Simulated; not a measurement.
# The stack of 2H-MoSSe under 2H-WSe2, upper layer turned by 180° between two gates, part 3 of 3

Wanted: Fermi level and gate voltage of the stack of 2H-MoSSe under 2H-WSe2, upper layer turned by 180° as it is charged.

Plane-wave DFT, PBE-D3(BJ), built-in PAW.

So far. Step 5 (Gated layer, added electrons -0.5×10¹³ per cm²): Against the uncharged case this takes -0.55 V.

**6. Gated layer, added electrons 2×10¹³ per cm²**

The input, input.yaml:

```yaml
crystal:
  lattice:
    - [3.2488688474, 0.0, 0.0]
    - [-1.6244344237, 2.8136029554, 0.0]
    - [0.0, 0.0, 49.7737429211]
  atoms:
    - { symbol: Se, position: [0.3333333333, 0.6666666667, 0.403827376] }
    - { symbol: Mo, position: [0.0, 0.0, 0.4379203901] }
    - { symbol: S, position: [0.3333333333, 0.6666666667, 0.4684808562] }
    - { symbol: Se, position: [0.0, 0.0, 0.5279666276] }
    - { symbol: W, position: [0.3333333333, 0.6666666667, 0.5620618165] }
    - { symbol: Se, position: [0.0, 0.0, 0.596172624] }
  periodic: [true, true, false]
  symmetry: { detect: true }
total_charge: -0.018282
kpoints:
  mp_grid: { grid: [54, 54, 1] }
hamiltonian:
  xc: pbe
  dispersion: d3bj
scf:
  occupations: { method: fermi_dirac, width: 0.02585 }
  convergence: { dr2_threshold: 1.0e-10 }
output:
  forces: true
  eigenvalues: true
  write_potential: true
  write_density: true
  volumetric_format: npy
external_charges:
  - { charge: 0, barrier: 10, axis: 3, height: 34.174, sigma: 0.25 }
  - { charge: 0.009141, axis: 3, height: 35.674, sigma: 0.5 }
  - { charge: 0, barrier: 10, axis: 3, height: 15.6, sigma: 0.25 }
  - { charge: 0.009141, axis: 3, height: 14.1, sigma: 0.5 }
```

Command:

```bash
$ dft run input.yaml --threads 4 --pin off --max-ram 12288MiB --backend cpu --events-out ev --progress --plain --runs-dir out
```

Numbers of over 12 decimals in the logs are rounded to 6 here.

What it wrote:

```text
[...]
Crystal: 6 atoms, lattice volume = 454.983 Å³
Basis set: ecut = 420 eV, 9083 PW (Γ), exchange–correlation on 48×48×720 points (8 copies of the dense FFT grid, shifted against one another)
Bands: 50, of which v1, the nominal top of the filled ones, is band 41 counted from 1 (40 counted from 0)
Symmetry: 6 space group operations
[...]
k-points: 271 of 2916 (time reversal used)
[...]
--- Band table (eV; the first three rows and the last of 271) ---
  k-point 0: bands = [... 37 lower, -4.9784, -4.9784, -4.7625, -3.8616, -1.8420, -1.8420, -1.4923, -1.4923, ... 5 higher]
  k-point 1: bands = [... 37 lower, -4.9883, -4.9812, -4.7603, -3.8685, -1.8496, -1.8351, -1.5142, -1.4978, ... 5 higher]
  k-point 2: bands = [... 37 lower, -5.0176, -4.9896, -4.7548, -3.8897, -1.8718, -1.8156, -1.5760, -1.5133, ... 5 higher]
  k-point 270: bands = [... 37 lower, -6.6547, -6.3516, -4.6492, -3.9201, -3.0685, -2.0819, -1.9297, -1.3375, ... 5 higher]
[key lines of the parts left out:]
SCF converged after 18 iterations
Free energy (F): -32656.498626 eV
Fermi energy:    -3.032701 eV
```

The job ended after 6.1 min (4 threads of Arm Neoverse V1, shared host; peak memory 3.7 GiB).

Against the uncharged case this takes +1.34 V.

**7. Gated layer, added electrons -2×10¹³ per cm²**

input.yaml: that of step 6 with these lines changed.

```diff
@@ -14,3 +14,3 @@
   symmetry: { detect: true }
-total_charge: -0.018282
+total_charge: 0.018282
 kpoints:
@@ -31,4 +31,4 @@
   - { charge: 0, barrier: 10, axis: 3, height: 34.174, sigma: 0.25 }
-  - { charge: 0.009141, axis: 3, height: 35.674, sigma: 0.5 }
+  - { charge: -0.009141, axis: 3, height: 35.674, sigma: 0.5 }
   - { charge: 0, barrier: 10, axis: 3, height: 15.6, sigma: 0.25 }
-  - { charge: 0.009141, axis: 3, height: 14.1, sigma: 0.5 }
+  - { charge: -0.009141, axis: 3, height: 14.1, sigma: 0.5 }
```

What it wrote:

```text
[...]
Crystal: 6 atoms, lattice volume = 454.983 Å³
Basis set: ecut = 420 eV, 9083 PW (Γ), exchange–correlation on 48×48×720 points (8 copies of the dense FFT grid, shifted against one another)
Bands: 50, of which v1, the nominal top of the filled ones, is band 41 counted from 1 (40 counted from 0)
Symmetry: 6 space group operations
[...]
k-points: 271 of 2916 (time reversal used)
[...]
--- Band table (eV; the first three rows and the last of 271) ---
  k-point 0: bands = [... 37 lower, -6.7030, -6.7030, -6.5007, -5.6237, -3.6434, -3.6434, -3.2772, -3.2772, ... 5 higher]
  k-point 1: bands = [... 37 lower, -6.7129, -6.7068, -6.4975, -5.6306, -3.6507, -3.6366, -3.2987, -3.2826, ... 5 higher]
  k-point 2: bands = [... 37 lower, -6.7422, -6.7176, -6.4896, -5.6517, -3.6722, -3.6175, -3.3596, -3.2977, ... 5 higher]
  k-point 270: bands = [... 37 lower, -8.4278, -8.0694, -6.4479, -5.6458, -4.8765, -3.8097, -3.7044, -3.1273, ... 5 higher]
[key lines of the parts left out:]
SCF converged after 19 iterations
Free energy (F): -32656.339399 eV
Fermi energy:    -5.646556 eV
```

Wall time 6.6 min (4 threads); peak memory 3.8 GiB; 26 min of CPU time.

Against the uncharged case this takes -1.28 V.

**8. Gated layer, added electrons 6×10¹³ per cm²**

input.yaml, the sections that differ from step 7:

```yaml
total_charge: -0.054846
kpoints:
  mp_grid: { grid: [54, 54, 1] }
  band_path:
    path: [[0, 0, 0], [0.5, 0, 0], [0.33333333, 0.33333333, 0], [0, 0, 0]]
    npoints: 16
output:
  forces: true
  eigenvalues: true
  dos: { projected: true, e_range: [-3, 3], de: 0.01 }
  write_potential: true
  write_density: true
  volumetric_format: npy
  elf: true
external_charges:
  - { charge: 0, barrier: 10, axis: 3, height: 34.174, sigma: 0.25 }
  - { charge: 0.027423, axis: 3, height: 35.674, sigma: 0.5 }
  - { charge: 0, barrier: 10, axis: 3, height: 15.6, sigma: 0.25 }
  - { charge: 0.027423, axis: 3, height: 14.1, sigma: 0.5 }
# crystal, hamiltonian, scf: as in step 7
```

What it wrote:

```text
[...]
Crystal: 6 atoms, lattice volume = 454.983 Å³
Basis set: ecut = 420 eV, 9083 PW (Γ), exchange–correlation on 48×48×720 points (8 copies of the dense FFT grid, shifted against one another)
Bands: 50, of which v1, the nominal top of the filled ones, is band 41 counted from 1 (40 counted from 0)
Symmetry: 6 space group operations
[...]
k-points: 271 of 2916 (time reversal used)
[...]
--- Band table (eV; the first three rows and the last of 271) ---
  k-point 0: bands = [... 37 lower, -3.3606, -3.3606, -3.0716, -2.1277, -0.0036, -0.0036, 0.3407, 0.3407, ... 5 higher]
  k-point 1: bands = [... 37 lower, -3.3705, -3.3618, -3.0706, -2.1347, -0.0112, 0.0033, 0.3179, 0.3352, ... 5 higher]
  k-point 2: bands = [... 37 lower, -3.3998, -3.3659, -3.0679, -2.1560, -0.0336, 0.0227, 0.2539, 0.3199, ... 5 higher]
  k-point 270: bands = [... 37 lower, -4.8600, -4.7201, -2.8053, -2.3001, -1.2174, -0.4630, -0.1497, 0.4952, ... 5 higher]
[key lines of the parts left out:]
SCF converged after 16 iterations
Free energy (F): -32656.578191 eV
Fermi energy:    -1.148468 eV
```

Elapsed: 5.8 min, on 4 threads; peak memory 3.7 GiB.

Against the uncharged case this takes +3.22 V.

**9. Gated layer, added electrons -6×10¹³ per cm²**

input.yaml: that of step 8 with these lines changed.

```diff
@@ -14,3 +14,3 @@
   symmetry: { detect: true }
-total_charge: -0.054846
+total_charge: 0.054846
 kpoints:
@@ -36,4 +36,4 @@
   - { charge: 0, barrier: 10, axis: 3, height: 34.174, sigma: 0.25 }
-  - { charge: 0.027423, axis: 3, height: 35.674, sigma: 0.5 }
+  - { charge: -0.027423, axis: 3, height: 35.674, sigma: 0.5 }
   - { charge: 0, barrier: 10, axis: 3, height: 15.6, sigma: 0.25 }
-  - { charge: 0.027423, axis: 3, height: 14.1, sigma: 0.5 }
+  - { charge: -0.027423, axis: 3, height: 14.1, sigma: 0.5 }
```

What it wrote:

```text
[...]
Crystal: 6 atoms, lattice volume = 454.983 Å³
Basis set: ecut = 420 eV, 9083 PW (Γ), exchange–correlation on 48×48×720 points (8 copies of the dense FFT grid, shifted against one another)
Bands: 50, of which v1, the nominal top of the filled ones, is band 41 counted from 1 (40 counted from 0)
Symmetry: 6 space group operations
[...]
k-points: 271 of 2916 (time reversal used)
[...]
--- Band table (eV; the first three rows and the last of 271) ---
  k-point 0: bands = [... 37 lower, -8.5338, -8.5338, -8.2637, -7.4138, -5.3795, -5.3795, -4.9876, -4.9876, ... 5 higher]
  k-point 1: bands = [... 37 lower, -8.5437, -8.5357, -8.2615, -7.4209, -5.3866, -5.3731, -5.0089, -4.9927, ... 5 higher]
  k-point 2: bands = [... 37 lower, -8.5729, -8.5415, -8.2558, -7.4426, -5.4071, -5.3549, -5.0695, -5.0070, ... 5 higher]
  k-point 270: bands = [... 37 lower, -10.1631, -9.8758, -8.1715, -7.4759, -6.6039, -5.6458, -5.4395, -4.8464, ... 5 higher]
[key lines of the parts left out:]
SCF converged after 19 iterations
Free energy (F): -32656.102398 eV
Fermi energy:    -7.519474 eV
```

Elapsed: 7.4 min, on 4 threads; peak memory 3.8 GiB.

The density of states has structure finer than the step of the table below, so its rows give means over 0.2 eV, whole bins alone (the curve runs from -3 to 1.99 eV). Peaks (eV: height): -2.50: 8.38, -2.14: 9.54, -1.26: 9.00, -0.73: 10.1, 1.44: 16.1, 1.66: 8.25, 1.69: 9.34.

The density of states by energy, zero at the Fermi level; means over each step:

energy (eV), density of states (states/eV a cell) and a bar:
```
     -2.8        2.9 ############
     -2.6        3.8 ###############
     -2.4        5.9 ########################
     -2.2        7.5 ##############################
     -2.0        6.0 ########################
     -1.8        5.6 ######################
     -1.6        5.5 ######################
     -1.4        3.5 ##############
     -1.2        6.1 ########################
     -1.0        4.2 #################
     -0.8        4.9 ####################
     -0.6        3.1 ############
     -0.4        1.9 ########
     -0.2        1.1 ####
      0.0        0.6 ###
      0.2        0.0 
      0.4        0.0 
      0.6        0.0 
      0.8        0.0 
      1.0        0.5 ##
      1.2        2.9 ############
      1.4        5.7 #######################
      1.6        3.7 ###############
      1.8        6.4 ##########################
```

Against the uncharged case this takes -3.15 V.

**10. The series together**

This step: plane-wave DFT, PBE-D3(BJ), built-in PAW; charging by gates.

The potential behind each gate is read from every run and counted from the uncharged case.

Voltage on the gate against the layer's Fermi level, from the uncharged case, mean of the two gates. Gate voltage against added electrons:

```
added electrons (10¹³ per cm²)  gate voltage (V)
                         -6.00             -3.15
                         -2.00             -1.28
                         -0.50            -0.553
                          0.00                 0
                          0.50             0.569
                          2.00              1.34
                          6.00              3.22
```

Charge step over voltage step between neighbouring densities. The total capacitance by added electrons:

```
added electrons (10¹³ per cm²)  total capacitance (µF/cm²)
                         -4.00                        3.42
                         -1.25                        3.32
                         -0.25                        1.45
                          0.25                        1.41
                          1.25                        3.12
                          4.00                        3.40
```

By hand: 10¹³ electrons per cm² are 0.001 e/Å², which by Gauss's law end a field of 0.181 V/Å. At 6×10¹³ holes per cm², shared by two gates, the field towards a gate is 0.543 V/Å, which over the 6 Å from the outer atoms would drop 3.26 V; the run needs 3.15 V.

**11. A changed input**

This step: plane-wave DFT, PBE-D3(BJ), built-in PAW.

A run with a changed input: it repeats the earlier run at 0.5 × 10¹³ added electrons per cm² with scf.mixing.algorithm to anderson, scf.mixing.beta to 0.05, scf.mixing.ndim to 2, scf.occupations.method from fermi_dirac to cold and scf.occupations.width from 0.02585 to 0.2.

input.yaml, the sections that differ from step 9:

```yaml
total_charge: -0.00457
kpoints:
  mp_grid: { grid: [54, 54, 1] }
scf:
  occupations: { method: cold, width: 0.2 }
  convergence: { dr2_threshold: 1.0e-10 }
  mixing: { algorithm: anderson, beta: 0.05, ndim: 2 }
output:
  forces: true
  eigenvalues: true
  write_potential: true
  write_density: true
  volumetric_format: npy
external_charges:
  - { charge: 0, barrier: 10, axis: 3, height: 34.174, sigma: 0.25 }
  - { charge: 0.002285, axis: 3, height: 35.674, sigma: 0.5 }
  - { charge: 0, barrier: 10, axis: 3, height: 15.6, sigma: 0.25 }
  - { charge: 0.002285, axis: 3, height: 14.1, sigma: 0.5 }
# crystal, hamiltonian: as in step 9
```

What it wrote:

```text
[...]
Crystal: 6 atoms, lattice volume = 454.983 Å³
Basis set: ecut = 420 eV, 9083 PW (Γ), exchange–correlation on 48×48×720 points (8 copies of the dense FFT grid, shifted against one another)
Bands: 50, of which v1, the nominal top of the filled ones, is band 41 counted from 1 (40 counted from 0)
Symmetry: 6 space group operations
[...]
k-points: 271 of 2916 (time reversal used)
[...]
SCF iter   1: F=—  HF=-32657.978114 eV  |F-HF|=—  |Δ(HF+E_count)|=         —  Δρ=3.07e-2  dr2=7.00e0  ethr=3.10e-3  ⟨swp⟩=18.2  Hψ=92168  notcnv=0
[...]
SCF iter  57: F=-32656.451890 eV  HF=-32656.451890 eV  |F-HF|=8.29e-10  |Δ(HF+E_count)|=  4.15e-10  S|Δr|=    0.00e0  Δρ=1.98e-7  dr2=9.94e-11  ethr=1.00e-12  ⟨swp⟩=26.4  Hψ=107788  notcnv=0
SCF 1 converged in 57 iterations: F = -32656.451890 eV  dr2 = 9.94e-11
[...]
SCF converged after 57 iterations
Stability not checked: this state was not tested for a lower state beside it, because cold or Methfessel-Paxton smearing, or corrected tetrahedra, fill the levels in a way that the test cannot read (fill_not_monotonic; see scf.lower_state_search)
Free energy (F): -32656.451890 eV
[...]
Internal energy: -32656.450810 eV  (E = F + TS)
E sigma→0 (E₀):  -32656.451530 eV
Entropy (-TS):   -0.001081 eV (-0.180 meV/atom)
Fermi energy:    -3.887995 eV
[...]
--- Forces (eV/Å), atoms and charges each counted from 1 ---
  atom   1  Se     0.00000000    -0.00000000     0.00372362
  atom   2  Mo     0.00000000     0.00000000     0.00370148
  atom   3  S      0.00000000    -0.00000000    -0.00766189
  atom   4  Se     0.00000000     0.00000000    -0.00180243
  atom   5  W      0.00000000    -0.00000000     0.00381635
  atom   6  Se     0.00000000     0.00000000    -0.00177944
  external charge   1     0.00000000     0.00000000     0.00041167
  external charge   2     0.00000000     0.00000000    -0.00005167
  external charge   3     0.00000000     0.00000000    -0.00040737
  external charge   4     0.00000000     0.00000000     0.00005167
  max |Σ_I F_I| component, the external charges' with the atoms': 1.99e-6 eV/Å
--- Band table (eV; the first three rows and the last of 271) ---
  k-point 0: bands = [... 37 lower, -5.5837, -5.5837, -5.4093, -4.5154, -2.5525, -2.5525, -2.1996, -2.1996, ... 5 higher]
  k-point 1: bands = [... 37 lower, -5.5936, -5.5883, -5.4058, -4.5223, -2.5600, -2.5456, -2.2213, -2.2052, ... 5 higher]
  k-point 2: bands = [... 37 lower, -5.6230, -5.6010, -5.3971, -4.5432, -2.5821, -2.5260, -2.2825, -2.2207, ... 5 higher]
  k-point 270: bands = [... 37 lower, -7.3405, -6.9621, -5.3623, -4.5264, -3.7875, -2.6875, -2.6191, -2.0455, ... 5 higher]
```

Elapsed: 11 min, on 4 threads; peak memory 3.7 GiB; 43 min of CPU time.

```
                                                                                quantity  this run  earlier run  difference
potential beyond the upper barrier and gate, less the barrier, from the Fermi level (eV)     4.168        4.082       0.086
```

It moves by +0.0862 eV.

The change shows in the results, which are not taken further.

**12. The same run with other settings**

An input spoilt on purpose, to show how the run answers: it repeats the earlier run at 0.5 × 10¹³ added electrons per cm² with scf.occupations from method: fermi_dirac, width: 0.02585 to method: fixed, and scf.max_iter set to 80.

input.yaml: that of step 11 with these lines changed.

```diff
@@ -21,5 +21,5 @@
 scf:
-  occupations: { method: cold, width: 0.2 }
+  occupations: { method: fixed }
   convergence: { dr2_threshold: 1.0e-10 }
-  mixing: { algorithm: anderson, beta: 0.05, ndim: 2 }
+  max_iter: 80
 output:
```

What it wrote:

```text
Error: inconsistent input (total_charge, scf.occupations.method): -0.00457 gives a fractional electron count (82.005) which fixed/explicit occupations and the σ = 0 step fill (a smearing width below the step floor) cannot realise — use a smearing method with a finite width, such as fermi_dirac, or give a charge that leaves a whole count
```

Run time: 0.06 s. Hardware: 4 threads; peak memory 0.092 GiB.

The run ended with an error.

The program's message: “Error: inconsistent input (total_charge, scf.occupations.method): -0.00457 gives a fractional electron count (82.005) which fixed/explicit occupations and the σ = 0 step fill (a smearing width below t …”

The fault put into the input: fixed occupations, which need whole filled bands.

**13. What came out**

```yaml
gap_with_uncharged_gates: 0.703 eV
gate_voltage_at_6x1e13_holes_per_cm2: -3.15 V
gate_voltage_at_6x1e13_electrons_per_cm2: +3.22 V
total_capacitance_near_4x1e13_holes_per_cm2: 3.42 µF/cm²
```

In words: Putting 6×10¹³ holes per cm² on the layer takes -3.15 V on the gates; how far the Fermi level moves against the bands is taken for single layers without spin and with an even electron count alone. Between the first holes and the first electrons the voltage runs over 1.12 V: the drop across the plates for that charge, plus the way of the Fermi level through the region of the 0.70 eV gap. The zero of the voltage lies where the smearing puts the uncharged Fermi level. Plates 6 Å apart on both sides would give 2.95 µF/cm² in vacuum; the computed total runs from 1.4 to 3.42 µF/cm². A value over that of the plates means that the screening charge has its centre outside the outer atoms; a low density of states works the other way. Few carriers sample few k-points, so the slopes at the lowest densities depend on the mesh and on the temperature. The gates are charged sheets behind model barriers, not atoms. Spin-orbit coupling is left out, which matters for the bands of elements this heavy.

[Logs are printed without paths, hosts, clocks, repeated set-up lines and the standing remarks that a program may print on its own settings, such as how far it seeks lower states.]

[Hosts, paths, dates, database ids (printed as entryN), source tags and the programs' standing remarks are cut or masked in the printed files.]

[Maps of the electrostatic potential energy from the program leave out the sawtooth potential of an applied field or a dipole correction, so their vacuum need not be flat; planar profiles and work functions include it.]

[The density of states shown here was stored with 400 of the rows of the run's finer table, so its peaks can read low, often by over a quarter, or be missed, and its means over a window can be off by a tenth or more.]
